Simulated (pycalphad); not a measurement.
All values are pycalphad results on the COST 507 light-alloy database (1999) (1 atm), not direct measurements. The data set is of 1999 and partly superseded.

Question: How does the equilibrium phase assembly of Al-1.89Sn-0.68Zn (at.%) change on cooling from 1100 K to 350 K?

Answer: 
```json
[
 {"T (K)": "919.5", "phases above": "liquid", "phases below": "fcc + liquid"},
 {"T (K)": "497.7", "phases above": "fcc + liquid", "phases below": "bct (Sn) + fcc + liquid"},
 {"T (K)": "497.5", "phases above": "bct (Sn) + fcc + liquid", "phases below": "bct (Sn) + fcc"}
]
```
Changes were sought between steps of 25 K, so a narrower field can be missed.
